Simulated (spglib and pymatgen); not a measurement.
## SmHgPd structure problem

Data:

```yaml
crystal:
  lattice:
    - [7.75935, 0.00000, 0.00000]
    - [-3.87967, 6.71979, 0.00000]
    - [0.00000, 0.00000, 3.84428]
  atoms:
    - { symbol: Sm, position: [0.60246, 0.00000, 0.50000] }
    - { symbol: Sm, position: [0.39754, 0.39754, 0.50000] }
    - { symbol: Sm, position: [0.00000, 0.60246, 0.50000] }
    - { symbol: Hg, position: [0.26797, 0.00000, 0.00000] }
    - { symbol: Hg, position: [0.73203, 0.73203, 0.00000] }
    - { symbol: Hg, position: [0.00000, 0.26797, 0.00000] }
    - { symbol: Pd, position: [0.00000, 0.00000, 0.50000] }
    - { symbol: Pd, position: [0.66667, 0.33333, 0.00000] }
    - { symbol: Pd, position: [0.33333, 0.66667, 0.00000] }
```

Q: Find the space group, the conventional cell and the occupied Wyckoff positions.

A: Hexagonal, point group -6m2, Pearson symbol hP9; the primitive cell holds 9 atoms. Sites, in one of the equivalent choices of origin:

Space group P-62m (No. 189); a = b = 7.7593 Å, c = 3.8443 Å, α = β = 90.00°, γ = 120.00°

| atom | site | symmetry | x | y | z |
|---|---|---|---|---|---|
| Sm | 3g | m2m | 0.3975 | 0.3975 | 0.5000 |
| Hg | 3f | m2m | 0.0000 | 0.2680 | 0.0000 |
| Pd | 1b | -62m | 0.0000 | 0.0000 | 0.5000 |
| Pd | 2c | -6.. | 0.3333 | 0.6667 | 0.0000 |

The structure is the DFT-relaxed one (GGA, GGA+U or r2SCAN) of Materials Project entry mp-567912. Analysis: spglib and pymatgen, 0.01 Å.
